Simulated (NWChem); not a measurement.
Species: CH$_{4}$O$_{4}$Si; SMILES O[SiH](O)OC=O

```xyz
10

O     -0.5632     2.0523    -0.5276
C      0.5815     1.7445    -0.2299
O      0.9921     0.5525     0.2031
Si    -0.0365    -0.8376     0.4855
O     -1.5554    -0.4204    -0.0101
O      0.5920    -2.1311    -0.3350
H      1.4351     2.4655    -0.2951
H      0.1369    -1.1500     1.9250
H     -1.5634     0.5399    -0.2648
H      0.3540    -2.1866    -1.2777
```
Atoms are numbered in this order, from 1.

All runs: NWChem. Pople sets run with spherical d functions. Structure relaxed at the PBE-D3(BJ)/def2-SVP level. Atomic charges in e: unrestrained fits to the electrostatic potential beside Mulliken populations; buried atoms are poorly determined by the fit.

For level Hartree-Fock/6-31G*:

```
Property      Result
------------  ------
Mulliken O1    -0.59
Mulliken C2     0.61
Mulliken O3    -0.76
ESP Si4         1.40
Mulliken Si4    1.45
ESP O5         -0.88
Mulliken O5    -0.92
```

Q: How do the values read with level B3LYP/def2-SVP instead?

A: The Mulliken O1 comes out as -0.28 and the Mulliken C2 comes out as 0.29. The Mulliken O3 is -0.41, the ESP Si4 is 1.21 and the Mulliken Si4 is 0.86. The ESP O5 is -0.77 and the Mulliken O5 is -0.41.
